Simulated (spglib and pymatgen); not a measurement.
**Sr3P2: one structure**

Space group I-42d (No. 122); a = b = 9.3552 Å, c = 27.9264 Å, α = β = γ = 90.00°

| atom | site | symmetry | x | y | z |
|---|---|---|---|---|---|
| Sr | 16e | 1 | 0.0680 | 0.3078 | 0.3602 |
| Sr | 16e | 1 | 0.4399 | 0.3096 | 0.0648 |
| Sr | 16e | 1 | 0.0816 | 0.3371 | 0.0191 |
| P | 8c | 2.. | 0.0000 | 0.0000 | 0.3371 |
| P | 8d | .2. | 0.1210 | 0.2500 | 0.1250 |
| P | 16e | 1 | 0.1479 | 0.2613 | 0.4626 |

### Question
Compute the powder pattern for Cu Kα radiation (λ = 1.54184 Å).

### Answer
Simulated powder pattern, Cu Kα, λ = 1.54184 Å (kinematic, ideal powder, no thermal factors, no anomalous dispersion; the 30 strongest lines at most, above 1 %, up to 2θ = 90°):

```csv
2θ (°),I/Imax (%),hkl
9.97,9.3,(101)
14.82,11,(112)
23.31,54,(213)
23.37,31,(116)
26.96,21,(220)
27.03,57,(206)
30.21,100,(310)
30.23,98,(303)
30.35,94,(109)
35.93,67,(323)
35.97,66,(316)
36.04,54,(219)
45.57,18,(329)
47.66,38,(426)
47.79,24,(2 2 12)
49.70,44,(433)+(503)
49.78,27,(419)
49.86,30,(3 1 12)
49.95,10,(1 0 15)
61.07,14,(613)
61.09,13,(536)
61.14,11,(529)
62.82,9.2,(620)+(3 3 14)
62.86,15,(606)
64.57,12,(543)
64.70,13,(5 1 12)
64.77,15,(4 1 15)
69.76,20,(4 4 12)
74.93,8.6,(2 1 21)
76.43,10.0,(4 2 18)
```

Structure: Materials Project mp-32635, relaxed with DFT. Analysis: spglib and pymatgen, 0.01 Å.
